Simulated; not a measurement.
# Stack of 1T-TaSeTe under Al2Se2, upper layer turned by 180° in a perpendicular field, part 3 of 3

What dipole does a perpendicular field induce in the stack of 1T-TaSeTe under Al2Se2, upper layer turned by 180°? A positive field points along +c.

Plane-wave DFT, PBE-D4, built-in PAW.

So far. Step 8 (Atoms held, field 0.35 V/Å): The dipole is 0.263 e·Å, 0.285 e·Å from its value without field.

### Step 9. Response, atoms held

This step: plane-wave DFT, PBE-D4, built-in PAW; response to a field along the normal, atoms held.

The dipoles give the slope, and the difference of two potentials shows where the field is screened.

Numbers from this step:

* equivalent conductor thickness p/(ε₀AE): 12.73 Å
* distance between the outer atoms: 11.53 Å

Dipole of the cell against applied field:

```csv
applied field (V/Å),dipole of the cell (e·Å)
-0.200,-0.184
-0.100,-0.103
0.000,-0.0220
0.100,0.0593
0.200,0.141
0.350,0.263
```

Local field over the applied field, running mean. From the potentials at -0.1 and 0.1 V/Å; running mean over 2.5 Å. Local field over applied field against z:

```
z (Å)  local field over applied field
    5                           0.991
    6                           0.938
    7                           0.721
    8                           0.379
    9                          0.0986
   10                          0.0367
   11                          0.0357
   12                          0.0736
   13                           0.220
   14                           0.295
   15                           0.196
   16                          0.0849
   17                          0.0908
   18                           0.142
   19                           0.101
   20                          0.0958
   21                           0.266
   22                           0.618
   23                           0.901
   24                           0.986
   25                           0.998
```

Electrons, planar mean, per unit field. Induced electron density against z:

```
z (Å)  induced electron density (e/Å³ per V/Å)
  4.5                                   1.5e-5
  5.0                                   4.2e-5
  5.5                                   1.2e-4
  6.0                                   3.1e-4
  6.5                                   7.6e-4
  7.0                                  0.00173
  7.5                                  0.00309
  8.0                                  0.00304
  8.5                                   1.0e-3
  9.0                                   6.9e-4
  9.5                                   4.8e-4
 10.0                                  -6.0e-4
 10.5                                  -6.5e-4
 11.0                                   6.7e-4
 11.5                                   2.0e-4
 12.0                                  -3.9e-4
 12.5                                  -6.5e-4
 13.0                                 -0.00193
 13.5                                 -0.00186
 14.0                                   2.9e-4
 14.5                                  0.00213
 15.0                                  0.00159
 15.5                                   7.2e-4
 16.0                                   2.0e-4
 16.5                                 -0.00130
 17.0                                  -6.7e-4
 17.5                                   9.0e-4
 18.0                                   1.3e-5
 18.5                                 -0.00106
 19.0                                   4.9e-4
 19.5                                  0.00154
 20.0                                  -1.6e-4
 20.5                                  -6.4e-4
 21.0                                 -0.00175
 21.5                                 -0.00362
 22.0                                 -0.00269
 22.5                                 -0.00127
 23.0                                  -5.0e-4
 23.5                                  -1.9e-4
 24.0                                  -6.4e-5
 24.5                                  -2.1e-5
 25.0                                  -6.9e-6
```

By hand: between -0.1 and 0.1 V/Å the dipole changes by 0.1624 e·Å, a slope of 0.8122 e·Å²/V. A perfect conductor of thickness t has p = ε₀AEt, so t = 180.95 × 0.8122 / 11.542 = 12.73 Å (e/ε₀ = 180.95 V·Å, A in Å²).

The induced dipole is that of a conductor 12.73 Å thick.

### Step 10. The same run with other settings

This step: plane-wave DFT, PBE-D4, built-in PAW.

An input spoilt on purpose, to show how the run answers: it repeats the earlier run at 0.1 V/Å with scf.max_iter to 5.

File input.yaml:

```yaml
crystal:
  lattice:
    - [3.6507287525, 0.0, 0.0]
    - [-1.8253643762, 3.161623842, 0.0]
    - [0.0, 0.0, 29.5286019951]
  atoms:
    - { symbol: Te, position: [0.6666666667, 0.3333333333, 0.3047892346] }
    - { symbol: Ta, position: [0.0, 0.0, 0.367751534] }
    - { symbol: Se, position: [0.3333333333, 0.6666666667, 0.4200965811] }
    - { symbol: Se, position: [0.0, 0.0, 0.5263587668] }
    - { symbol: Al, position: [0.3333333333, 0.6666666667, 0.5673503697] }
    - { symbol: Al, position: [0.3333333333, 0.6666666667, 0.6541751153] }
    - { symbol: Se, position: [0.0, 0.0, 0.6952107654] }
kpoints:
  mp_grid: { grid: [12, 12, 1] }
  band_path:
    path: [[0, 0, 0], [0.5, 0, 0], [0.33333333, 0.33333333, 0], [0, 0, 0]]
    npoints: 16
hamiltonian:
  xc: pbe
  dispersion: d4
scf:
  occupations: { method: fermi_dirac, width: 0.02585 }
  convergence: { dr2_threshold: 1.0e-10 }
  max_iter: 5
efield:
  axis: 3
  dipole_correction: true
  ramp_position: 0.9627
  ramp_width: 0.0684
  amplitude: 0.1
output:
  write_potential: true
  write_density: true
  volumetric_format: npy
```

Started as:

```
> dft run input.yaml --threads 4 --pin off --max-ram 6144MiB --backend cpu --events-out ev --progress --plain --runs-dir out
```

Numbers of over 12 decimals in the logs are rounded to 6 here.

What it wrote:

```text
Engine: dft, x86_64-unknown-linux-gnu
Pseudopotentials: kind: paw
Pseudopotential: Te, paw, valence charge 16, recommended cutoff 420 eV (normal), Te.paw
Pseudopotential: Ta, paw, valence charge 13, recommended cutoff 420 eV (normal), Ta.paw
Pseudopotential: Se, paw, valence charge 16, recommended cutoff 420 eV (normal), Se.paw
Pseudopotential: Al, paw, valence charge 3, recommended cutoff 420 eV (normal), Al.paw
Functional definition: PBE
  parameter kappa = 0.804
  parameter beta = 0.066725
  exchange = pbe_x(kappa = kappa, mu = beta*pi^2/3)
  correlation = pbe_c(beta = beta)
Crystal: 7 atoms, lattice volume = 340.826 Å³
Basis set: ecut = 420 eV, 6543 PW (Γ)
Bands: 50, of which v1, the nominal top of the filled ones, is band 42 counted from 1 (41 counted from 0)
Symmetry: 6 space group operations
Space group: P3m1 (ITA 156), of the structure as read, at distance tolerance 7.0e-5 Å
k-points: 19 of 144 (time reversal used)
Non-local potential: Te, projectors of the file, l = 0: 2, l = 1: 2, l = 2: 2, l = 3: 2
Non-local potential: Ta, projectors of the file, l = 0: 3, l = 1: 2, l = 2: 2, l = 3: 1
Non-local potential: Se, projectors of the file, l = 0: 2, l = 1: 2, l = 2: 3, l = 3: 1
Non-local potential: Al, projectors of the file, l = 0: 2, l = 1: 2, l = 2: 1
PAW form: soft (Blöchl's): semilocal exchange-correlation on the pseudo side does not see the compensation charge
PAW one-centre angular grid: Te, 590 points (default); XC on 64 Gauss nodes
PAW one-centre angular grid: Ta, 590 points (default); XC on 64 Gauss nodes
PAW one-centre angular grid: Se, 590 points (default); XC on 64 Gauss nodes
PAW one-centre angular grid: Al, 110 points (default); XC on 64 Gauss nodes
Initial density: superposition of atomic densities (neutral atoms: chi_scale 0, normalization atom, screened), built separately for each of the 2 bonded fragments (scf.initial_density.interfragment_charge_transfer: auto; true builds it for the cell as a whole; a typed value also counts as a typed key of the start: scf.initial_density.chi_scale says what that changes, if anything)
Initial wavefunctions: pseudopotential atomic-orbital guess
Functional: x = pbe(κ = 0.804, μ = 0.219515), c = pbe(β = 0.066725)
iter 1 solved again at ethr=2.95e-3 eV; its pass at ethr=3.10e-3 eV (dr2=2.45e0 eV) is discarded
SCF iter   1: F=—  HF=-34401.523943 eV  |F-HF|=—  |Δ(HF+E_count)|=         —  Δρ=2.31e-2  dr2=2.47e0  ethr=2.95e-3  p=0.089 e·Å  D=4.75e-2 V/Å  ΔV_dip=-1.40 eV  dr2_dipole=6.29e-2  V_vac-E_F(+/−)=6.02/4.74 eV  ⟨swp⟩=1.0  Hψ=5085  notcnv=0
efield: sawtooth ramp at fractional position 0.9627 (set: `efield.ramp_position`, or a place that a band, a saddle search or an elastic batch's reference lends), width 0.0684; the density the first Hamiltonian is built on has a dipole p = 0.089 e·Å; the dipole correction subtracts the counter field D = 4.75e-2 V/Å, which shifts the + side's vacuum level by -1.40 eV against the − side's; the planar-averaged density in the ramp window peaks in size at 3.2e-6 e/Å³
preconditioner: auto → LDOS  [insulator: Δε(μ)=0.083 eV  Ē_g=8.535 eV  σ=0.026 eV  W_gap=0.51  n_scr=62 (ndim 8)  ℏωp=11.9 eV  f_vac=0.487  D(μ)=1.74/eV (n_scr^D=8)  ε∞_Penn≈2.9  β→1.0]
SCF iter   2: F=—  HF=-34401.334482 eV  |F-HF|=—  |Δ(HF+E_count)|=   1.89e-1  Δρ=1.28e-2  dr2=1.39e0  ethr=2.95e-3  p=0.031 e·Å  D=1.64e-2 V/Å  ΔV_dip=-0.48 eV  dr2_dipole=5.98e-2  V_vac-E_F(+/−)=4.85/2.65 eV  ⟨swp⟩=4.6  Hψ=2341  notcnv=0  defer=26
SCF iter   3: F=—  HF=-34401.029319 eV  |F-HF|=—  |Δ(HF+E_count)|=   3.05e-1  Δρ=4.78e-3  dr2=3.38e-1  ethr=1.68e-3  p=0.093 e·Å  D=4.94e-2 V/Å  ΔV_dip=-1.46 eV  dr2_dipole=2.14e-2  V_vac-E_F(+/−)=4.92/3.69 eV  ⟨swp⟩=12.0  Hψ=7901  notcnv=0
SCF iter   4: F=—  HF=-34401.019026 eV  |F-HF|=—  |Δ(HF+E_count)|=   1.03e-2  Δρ=3.51e-3  dr2=3.78e-1  ethr=4.07e-4  p=0.017 e·Å  D=8.82e-3 V/Å  ΔV_dip=-0.26 eV  dr2_dipole=1.86e-2  V_vac-E_F(+/−)=6.09/3.66 eV  ⟨swp⟩=11.8  Hψ=6842  notcnv=0
SCF iter   5: F=—  HF=-34400.965291 eV  |F-HF|=—  |Δ(HF+E_count)|=   5.37e-2  Δρ=1.56e-3  dr2=5.18e-2  ethr=4.07e-4  p=0.061 e·Å  D=3.26e-2 V/Å  ΔV_dip=-0.96 eV  dr2_dipole=1.21e-3  V_vac-E_F(+/−)=5.30/3.58 eV  ⟨swp⟩=9.8  Hψ=6128  notcnv=0
Error: did not converge after 5 iterations: dr2 = 5.18e-2 (threshold 1.00e-10), under the density mixer `msr1`, which `scf.mixing.algorithm: auto` chose by the deck's other keys (type `scf.mixing.algorithm: msr1` to keep it); raise `scf.max_iter`, which need not help a stalled SCF, or adjust the mixing (`scf.mixing`) or, under a smearing, its width (`scf.occupations.width`, in either direction: another width is another result); this SCF holds its density and magnetisation to the symmetry operations that it keeps, and cannot end on a state that breaks one of them: if the state sought breaks one, re-run with `crystal.symmetry.detect: [rest of the remark cut]
```

Run time: 6.1 s. Hardware: 4 threads of Intel Xeon Platinum 8488C (Sapphire Rapids), shared host; peak memory 0.78 GiB.

Residual by cycle:

cycle, log10 residual and a bar from the least value:
```
        1        0.4 ##############################
        2        0.1 ##########################
        3       -0.5 ###############
        4       -0.4 ###############
        5       -1.3
```

The run stopped without converging, so none of its numbers is a property of the system.

After 5 cycles the residual stands at 0.052. The cap of 5 cycles in the input ended the loop.

The program's message: “Error: did not converge after 5 iterations: dr2 = 5.18e-2 (threshold 1.00e-10), under the density mixer `msr1`, which `scf.mixing.algorithm: auto` chose by the deck's other keys (type `scf.mixing.algo …”

The fault put into the input: too few SCF iterations.

### Step 11. Varying the input

Another changed input: it repeats the earlier run at 0.1 V/Å with scf.convergence.dr2_threshold from 1e-10 to 1e-11 and scf.eigensolver.kind to davidson.

input.yaml, as its differences from that of step 10:

```diff
@@ -23,4 +23,4 @@
   occupations: { method: fermi_dirac, width: 0.02585 }
-  convergence: { dr2_threshold: 1.0e-10 }
-  max_iter: 5
+  convergence: { dr2_threshold: 1.0e-11 }
+  eigensolver: { kind: davidson }
 efield:
```

What it wrote:

```text
[...]
Crystal: 7 atoms, lattice volume = 340.826 Å³
Basis set: ecut = 420 eV, 6543 PW (Γ)
Bands: 50, of which v1, the nominal top of the filled ones, is band 42 counted from 1 (41 counted from 0)
Symmetry: 6 space group operations
[...]
k-points: 19 of 144 (time reversal used)
[...]
SCF iter  17: F=-34400.956688 eV  HF=-34400.956688 eV  |F-HF|=1.46e-11  |Δ(HF+E_count)|=  5.09e-11  Δρ=1.64e-8  dr2=8.50e-13  ethr=1.38e-12 (applied; sched 1.00e-12)  p=0.059 e·Å  D=3.15e-2 V/Å  ΔV_dip=-0.93 eV  dr2_dipole=7.12e-15  V_vac-E_F(+/−)=5.30/3.55 eV  ⟨swp⟩=2.0  Hψ=1746  notcnv=0
SCF 1 converged in 17 iterations: F = -34400.956688 eV  dr2 = 8.50e-13
[...]
SCF converged after 17 iterations
Free energy (F): -34400.956688 eV
[...]
Internal energy: -34400.952590 eV  (E = F + TS)
E sigma→0 (E₀):  -34400.954639 eV
Entropy (-TS):   -0.004098 eV (-0.585 meV/atom)
Fermi energy:    2.210555 eV
Dipole field:    D = 0.031459 V/Å  (p = 0.059255 e·Å, saw-weighted, corrected)
Work function:   not extracted (applied field tilts the vacuum); planar V_es + V_field profile in the machine report
[...]
--- Band table (eV; the first three rows and the last of 19) ---
  k-point 0: bands = [... 38 lower, 0.8599, 2.2169, 2.2169, 2.4663, 2.4663, 2.5172, 4.5671, 5.1631, ... 4 higher]
  k-point 1: bands = [... 38 lower, 0.9258, 1.3435, 1.7270, 2.3126, 2.9499, 3.0512, 4.9609, 5.4986, ... 4 higher]
  k-point 2: bands = [... 38 lower, 0.3922, 0.9783, 1.2410, 2.0874, 3.3372, 3.3984, 4.8990, 5.0723, ... 4 higher]
  k-point 18: bands = [... 38 lower, -0.7897, -0.4226, 0.1007, 2.9312, 3.1737, 3.3529, 3.4387, 5.1374, ... 4 higher]
```

Elapsed: 15 s, on 4 threads; peak memory 0.98 GiB.

Numbers from this step:

* energy at zero smearing: -34400.9546 eV
* dipole along the normal: 0.05925 e·Å

The electronic bands at the labelled points (eV, zero at the Fermi level):

```
  point  band 38  band 39  band 40  band 41  band 42  band 43  band 44  band 45
      Γ    -1.55    -1.35     0.01     0.01     0.26     0.26     0.31     2.36
halfway    -2.25    -1.90    -1.29    -1.26    -0.48     1.28     1.43     1.94
      M    -2.77    -2.62    -2.20    -1.34    -0.96     0.86     1.70     2.06
halfway    -2.98    -2.78    -2.62    -2.11     0.08     1.08     1.61     1.71
      K    -3.17    -3.00    -2.63    -2.11     0.72     0.96     1.14     1.23
halfway    -2.89    -2.36    -1.78    -1.30     0.09     0.85     1.79     2.29
      Γ    -1.55    -1.35     0.01     0.01     0.26     0.26     0.31     2.36
```

```
                     quantity  this run  earlier run  difference
dipole along the normal (e·Å)   0.05925      0.05926     -3.5e-6
```

The dipole moves by under 0.5 % or 5e-5 e·Å. The run took 17 SCF cycles against 14.

Of the bands kept, 3 cross the Fermi level on this path.

### Step 12. Summary of results

| Item | Value |
| --- | --- |
| gap without field | none |
| work function, upper face | 4.57 eV |
| step between the vacuum levels | 0.345 eV |
| equivalent conductor thickness, atoms held | 12.7 Å |

In words: The induced dipole equals that of a perfect conductor 12.73 Å thick, while the outer atoms lie 11.53 Å apart. The two faces differ: the vacuum level above lies 0.35 eV higher than the one below. There is no gap over 0.03 eV, with or without the field. The first relaxation ran with spin and lost its moment, and the later runs have none; other magnetic states were not tried. Spin-orbit coupling is left out, which matters for the bands of elements this heavy.

[Logs are printed without paths, hosts, clocks, repeated set-up lines and the standing remarks that a program may print on its own settings, such as how far it seeks lower states.]

[Hosts, paths, dates, database ids (printed as entryN), source tags and the programs' standing remarks are cut or masked in the printed files.]

[Maps of the electrostatic potential energy from the program leave out the sawtooth potential of an applied field or a dipole correction, so their vacuum need not be flat; planar profiles and work functions include it.]
